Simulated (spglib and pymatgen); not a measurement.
Simulated powder pattern, Fe Kα, λ = 1.93735 Å (kinematic, ideal powder, no thermal factors, no anomalous dispersion; the 14 strongest lines at most, above 1 %, up to 2θ = 90°):

| 2θ (°) | I/Imax (%) |
|---|---|
| 41.14 | 8.0 |
| 42.64 | 21 |
| 44.09 | 100 |
| 48.24 | 30 |
| 49.33 | 25 |
| 55.27 | 25 |
| 55.62 | 11 |
| 60.33 | 12 |
| 72.53 | 14 |
| 77.21 | 14 |
| 82.28 | 7.3 |
| 83.76 | 6.5 |
| 86.29 | 9.5 |
| 88.76 | 12 |

Question: Pick the candidate that matches the pattern.
A. Yb7In(CoGe3)4, P4/m (No. 83), a = b = 10.3371 Å, c = 4.2976 Å, α = β = γ = 90.00°
B. Dy7In(CoGe3)4, P4/m (No. 83), a = b = 10.4123 Å, c = 4.2016 Å, α = β = γ = 90.00°
C. Ho7In(CoGe3)4, P4/m (No. 83), a = b = 10.3806 Å, c = 4.1766 Å, α = β = γ = 90.00°

Answer: C, Ho7In(CoGe3)4, P4/m (No. 83), a = b = 10.3806 Å, c = 4.1766 Å, α = β = γ = 90.00°

Other candidates: Dy7In(CoGe3)4, DFT-relaxed, Materials Project mp-641778; Yb7In(CoGe3)4, DFT-relaxed, Materials Project mp-641845.

The structure is the DFT-relaxed one (GGA, GGA+U or r2SCAN) of Materials Project entry mp-570940. Analysis: spglib and pymatgen, 0.01 Å.
